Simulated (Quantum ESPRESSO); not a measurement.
```
SrHI
1.0
    4.24667     0.00000     0.00000
    0.00000     4.24667     0.00000
    0.00000     0.00000     9.27977
Sr H I
2 2 2
Direct
  0.00000   0.50000   0.14326
  0.50000   0.00000   0.85674
  0.50000   0.50000   0.00000
  0.00000   0.00000   0.00000
  0.00000   0.50000   0.68590
  0.50000   0.00000   0.31410
```
The cell was made here from a computed Materials Project entry: strained by +2 % along the unique axis and by -1 % across it, atoms relaxed (PBE without dispersion, pw.x of a modified build of Quantum ESPRESSO, symmetry kept). The parent is SrHI in P4/nmm; whether this form has been observed was not checked. Stability against distortions was not tested. The layers lie 3.5 Å apart; this gap hangs on dispersion, and neither it nor the stacking was checked against the measured crystal.

A lattice sum over point charges, one formal value an element (Sr +2, H -1, I -1), with no Sternheimer factor, costs far less than a self-consistent run. Taken along the main axis of each site's self-consistent tensor, it gives:

| site | V along that axis, point charges (a.u.) |
|---|---|
| Sr (atoms 1, 2) | 0.000 |
| I (atoms 5, 6) | -0.006 |

Question: How do the values of a PBE PAW density (pw.x of Quantum ESPRESSO, JTH datasets) with the all-electron reconstruction of Petrilli and co-workers compare?

Answer: 
| site | Vzz, PAW (a.u.) | PAW over point charges |
|---|---|---|
| Sr | 0.316 | – |
| I | -0.235 | 40 |
  Cores are frozen. Sr, I had no test against all-electron runs. Spin–orbit coupling is left out, a limit on I.
